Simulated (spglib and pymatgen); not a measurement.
**Te3Pt2: one structure**

This cell was written in a non-standard basis with a shifted origin.

```
CELL_PARAMETERS angstrom
     -2.26457     4.05771    17.58467
      3.51612     2.02886     0.00000
      2.26457     0.00000   -17.58467
ATOMIC_POSITIONS crystal
  Pt 0.78335 0.50665 0.94004
  Pt 0.89399 0.28537 0.35850
  Pt 0.69871 0.67593 0.55516
  Pt 0.58807 0.89721 0.13670
  Te 0.09223 0.88889 0.17171
  Te 0.47555 0.12225 0.71138
  Te 0.00651 0.06033 0.78382
  Te 0.38983 0.29369 0.32349
  Te 0.27719 0.51897 0.89495
  Te 0.20487 0.66361 0.60025
```

Question: Determine the space group and list the independent atoms.

Answer: Monoclinic, point group 2/m, Pearson symbol mS20; the primitive cell holds 10 atoms. Sites, in one of the equivalent choices of origin:

Space group C2/m (No. 12); a = 7.032 Å, b = 4.058 Å, c = 17.730 Å, α = 90.00°, β = 97.34°, γ = 90.00°

```
atom  site  symmetry       x       y       z
----  ----  --------  ------  ------  ------
Te      4i         m  0.2345  0.0000  0.7293
Te      4i         m  0.0362  0.0000  0.1112
Te      4i         m  0.1488  0.0000  0.4271
Pt      4i         m  0.4577  0.0000  0.3499
Pt      4i         m  0.3470  0.0000  0.0421
```

Structure: Materials Project mp-570562, relaxed with DFT. Analysis: spglib and pymatgen, 0.01 Å.
